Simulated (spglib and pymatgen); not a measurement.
**Ag$_{2}$CO$_{3}$ structure problem**

Here is the system:

```cif
data_C6Ag12O18
_chemical_formula_sum 'Ag12 C6 O18'
_space_group_name_H-M_alt 'P 1'
_space_group_IT_number 1
_cell_length_a 9.28175
_cell_length_b 9.28175
_cell_length_c 6.07891
_cell_angle_alpha 90.000
_cell_angle_beta 90.000
_cell_angle_gamma 120.000
loop_
_space_group_symop_operation_xyz
  'x, y, z'
loop_
_atom_site_label
_atom_site_type_symbol
_atom_site_fract_x
_atom_site_fract_y
_atom_site_fract_z
_atom_site_occupancy
Ag1 Ag 0.01791 0.66867 0.49504 1
Ag2 Ag 0.33133 0.34924 0.49504 1
Ag3 Ag 0.65076 0.98209 0.49504 1
Ag4 Ag 0.66867 0.01791 0.99504 1
Ag5 Ag 0.34924 0.33133 0.99504 1
Ag6 Ag 0.98209 0.65076 0.99504 1
Ag7 Ag 0.30315 0.96915 0.28193 1
Ag8 Ag 0.03085 0.33400 0.28193 1
Ag9 Ag 0.66600 0.69685 0.28193 1
Ag10 Ag 0.96915 0.30315 0.78193 1
Ag11 Ag 0.33400 0.03085 0.78193 1
Ag12 Ag 0.69685 0.66600 0.78193 1
C1 C 0.00000 0.00000 0.87782 1
C2 C 0.00000 0.00000 0.37782 1
C3 C 0.33333 0.66667 0.72701 1
C4 C 0.66667 0.33333 0.22701 1
C5 C 0.66667 0.33333 0.71301 1
C6 C 0.33333 0.66667 0.21301 1
O1 O 0.92186 0.84012 0.37733 1
O2 O 0.15988 0.08174 0.37733 1
O3 O 0.91826 0.07814 0.37733 1
O4 O 0.84012 0.92186 0.87733 1
O5 O 0.08174 0.15988 0.87733 1
O6 O 0.07814 0.91826 0.87733 1
O7 O 0.41875 0.82655 0.21346 1
O8 O 0.17345 0.59220 0.21346 1
O9 O 0.40780 0.58125 0.21346 1
O10 O 0.82655 0.41875 0.71346 1
O11 O 0.59220 0.17345 0.71346 1
O12 O 0.58125 0.40780 0.71346 1
O13 O 0.73065 0.23763 0.22866 1
O14 O 0.76237 0.49302 0.22866 1
O15 O 0.50698 0.26935 0.22866 1
O16 O 0.23763 0.73065 0.72866 1
O17 O 0.49302 0.76237 0.72866 1
O18 O 0.26935 0.50698 0.72866 1
```

**Question.** What is the symmetry of this crystal? Give space group, standard cell and sites.

**Answer.** Trigonal, point group 3m, Pearson symbol hP36; the primitive cell holds 36 atoms. Sites, in one of the equivalent choices of origin:

Space group P31c (No. 159); a = 9.282 Å, b = 9.282 Å, c = 6.079 Å, α = 90.00°, β = 90.00°, γ = 120.00°

```csv
atom,site,symmetry,x,y,z
Ag,6c,1,0.3313,0.3492,0.4950
Ag,6c,1,0.0309,0.3340,0.2819
C,2a,3..,0.0000,0.0000,0.3778
C,2b,3..,0.6667,0.3333,0.2270
C,2b,3..,0.3333,0.6667,0.2130
O,6c,1,0.1599,0.0817,0.3773
O,6c,1,0.1735,0.5922,0.2135
O,6c,1,0.5070,0.2693,0.2287
```

The structure is the DFT-relaxed one (GGA, GGA+U or r2SCAN) of Materials Project entry mp-560717. Worked out with spglib and pymatgen to 0.01 Å.
